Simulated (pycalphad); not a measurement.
## Phase fractions of Ti-5.64Fe (at.%)

Computed with pycalphad from the COST 507 light-alloy database (1999), at 1 atm. The data set is of 1999 and partly superseded. Amounts are mole fractions of atoms. Kinetics are ignored, which matters at the lower temperatures.

```
T (K)  LIQUID  BCC_A2  HCP_A3   FETI
-----  ------  ------  ------  -----
1870    1.000       -       -      -
1790    0.523   0.477       -      -
1710    0.087   0.913       -      -
1030        -   1.000       -      -
950         -   0.682   0.318      -
870         -   0.489   0.511      -
790         -       -   0.888  0.112
710         -       -   0.887  0.113
630         -       -   0.887  0.113
550         -       -   0.887  0.113
```

Database names, with the compositions (at.%) that they take in these runs: FETI: Ti 50 Fe 50. BCC_A2 is bcc; HCP_A3 is hcp.
